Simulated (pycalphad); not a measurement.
An equivalent pycalphad script:

```python
from pycalphad import Database, equilibrium, calculate, variables as v
import numpy as np
db = Database('COST507.tdb')
comps = ['ZN', 'CU', 'VA']
phases = ['BCC_B2', 'CUZN_GAMMA', 'FCC_A1', 'HCP_A3', 'HCP_ZN', 'LIQUID']
eq = equilibrium(db, comps, phases, {v.X('CU'): 0.6773, v.T: np.arange(1450, 349, -40), v.P: 101325, v.N: 1}, output=['HM', 'SM'])
```

Computed with pycalphad from the COST 507 light-alloy database (1999), at 1 atm. No gas phase is included, though pure Zn would boil below 1177 °C. The database dates from 1999; later assessments differ in places, in temperatures and in the compounds included. Phase fractions are per mole of atoms. Kinetics are ignored, which matters at the lower temperatures.

Results at three of the temperatures:

```
T = 1210.00 K, P = 101325 Pa, N = 1 mol of atoms
G = -77159 J/mol, H = 28499 J/mol, S = 87.32 J/(mol K)  (SER reference)
chemical potentials (J/mol): Zn -100742, Cu -65922
phase             fraction      x(Zn)      x(Cu)
LIQUID              1.0000     0.3227     0.6773
```

```
T = 690.00 K, P = 101325 Pa, N = 1 mol of atoms
G = -40217 J/mol, H = 2444 J/mol, S = 61.83 J/(mol K)  (SER reference)
chemical potentials (J/mol): Zn -55657, Cu -32860
phase             fraction      x(Zn)      x(Cu)
FCC_A1              1.0000     0.3227     0.6773
```

```
T = 530.00 K, P = 101325 Pa, N = 1 mol of atoms
G = -30881 J/mol, H = -1936 J/mol, S = 54.61 J/(mol K)  (SER reference)
chemical potentials (J/mol): Zn -45125, Cu -24094
phase             fraction      x(Zn)      x(Cu)
FCC_A1              1.0000     0.3227     0.6773
```

Changes of the phase set, refined by bisection:

```tsv
T (°C)	phases above	phases below
932.7	liquid	fcc + liquid
902.1	fcc + liquid	bcc + fcc
888.1	bcc + fcc	fcc
137.3	fcc	ordered bcc (B2) + fcc
```

FCC_A1 is fcc. In Cu-Zn the hcp model also describes the ε phase near CuZn₄.
